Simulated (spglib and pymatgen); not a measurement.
Space group C2/m (No. 12); a = 11.796 Å, b = 14.308 Å, c = 6.622 Å, α = 90.00°, β = 118.51°, γ = 90.00°

| atom | site | symmetry | x | y | z |
|---|---|---|---|---|---|
| Rb | 2a | 2/m | 0.0000 | 0.0000 | 0.0000 |
| Hg | 8j | 1 | 0.3156 | 0.3322 | 0.3152 |
| Hg | 2b | 2/m | 0.0000 | 0.5000 | 0.0000 |
| Cl | 4i | m | 0.3498 | 0.0000 | 0.6117 |
| Cl | 8j | 1 | 0.0786 | 0.2189 | 0.3020 |
| Cl | 2c | 2/m | 0.5000 | 0.5000 | 0.5000 |
| Cl | 8j | 1 | 0.2932 | 0.1244 | 0.0713 |

### Question
List the spots of the zero-order Laue zone for the beam along [111].

### Answer
one of each Friedel pair, out to 0.63 1/Å (kinematic intensities, thin crystal, no double diffraction; above 0.5 % of the strongest):

```tsv
hkl	g (1/Å)	d (Å)	I (%)
1 -1 0	0.119	8.394	1.8
2 -2 0	0.238	4.197	21
2 0 -2	0.303	3.296	12
1 1 -2	0.317	3.151	11
3 -1 -2	0.334	2.990	2.7
3 -3 0	0.357	2.798	37
0 2 -2	0.371	2.695	60
4 -2 -2	0.400	2.500	41
1 -3 2	0.451	2.219	40
5 -3 -2	0.486	2.056	19
2 -4 2	0.545	1.835	14
6 -4 -2	0.584	1.711	27
5 -5 0	0.596	1.679	4.7
4 0 -4	0.607	1.648	100
5 -1 -4	0.627	1.594	1.4
2 2 -4	0.635	1.576	4.8
```

The structure is the DFT-relaxed one (GGA, GGA+U or r2SCAN) of Materials Project entry mp-1209214. By spglib and pymatgen, symprec 0.01 Å.
